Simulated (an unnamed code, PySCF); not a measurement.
Isomers of C5H6: 1 is C1=CCC=C1, 2 is C(C#C)(=C)C; one conformer of each (the lowest of an xTB search), B3LYP-D3(BJ)/def2-TZVP minima.
Isomer 1 (charge 0, multiplicity 1, Z-matrix in Å and degrees):
```
C
H 1 1.0967
H 1 1.0967 2 105.98
C 1 1.5009 2 111.95 3 122.32
C 4 1.3437 1 109.10 2 120.58
H 4 1.0795 5 126.87 1 180.00
H 5 1.0808 4 126.18 6 0.00
C 5 1.4651 7 124.53 4 -180.00
C 8 1.3437 5 109.29 7 179.99
H 9 1.0795 8 126.87 5 -180.00
H 8 1.0808 9 126.18 10 0.00
```
Isomer 2 (charge 0, multiplicity 1):
```xyz
11

C     -1.760     1.675     0.343
C     -0.988     0.775     0.142
C     -0.026    -0.256    -0.080
C     -0.402    -1.472    -0.486
C      1.412     0.118     0.170
H     -2.454     2.461     0.516
H     -1.442    -1.714    -0.658
H      0.330    -2.252    -0.654
H      1.550     0.442     1.203
H      1.708     0.952    -0.470
H      2.072    -0.727    -0.026
```

No zero-point or thermal terms.

Correlated levels freeze the cores.

Codes used: unnamed code (Gaussian orbitals); PySCF for the dispersion terms. Each number belongs to the level named beside it.

Task: Predict the electronic energy of isomer 2 less that of isomer 1 from revPBE-D3(BJ)/def2-TZVPP.

Result: 31.4 kcal/mol

The unnamed code is a first-principles code.
